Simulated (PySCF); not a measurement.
Gas-phase reaction: SiCl2F2 + SiH2F → 2 SiHF + F + Cl2

Method: PySCF energies (xtb for GFN2) plus ideal-gas RRHO corrections (1 bar). † marks an energy on the PBE0/def2-TZVP geometry and frequencies; other levels use their own. MP2 freezes the core. Open shells (unrestricted): SiH2F (multiplicity 2), F (multiplicity 2, electronic degeneracy 6); the rest are closed-shell singlets. GFN2 has no spin-polarisation term. Spin-orbit splitting is ignored; it lowers the true energy and changes the entropy of F. SiH2F, SiHF: computed as isolated molecules; such fragments, hydroxides, amides, oligomers or adducts are transient or little studied in the gas. MP2 isn't extrapolated to the basis-set limit; its ΔH°(298 K) is 1101.1 kJ in def2-SVP and 1146.2 kJ in def2-TZVPP. The harmonic model lacks anharmonicity and excited electronic states, which grow with temperature; levels with a mode under 35 cm⁻¹ are left out.

```tsv
level	ΔE electronic, kJ	ΔH°(298 K), kJ	ΔS°(298 K), J/K	ΔG°(1200 K), kJ
GFN2-xTB	860	845	276	520
M06-2X/def2-TZVP†	1107	1090	289	748
MP2/def2-SVP†	1118	1101	289	758
MP2/def2-TZVPP†	1163	1146	289	803
PBE0/def2-TZVP	1099	1082	289	739
ωB97X-V/def2-TZVP†	1105	1088	289	746
```
ΔH° is lowest at GFN2-xTB and highest at MP2/def2-TZVPP†. No reference value is set beside these.
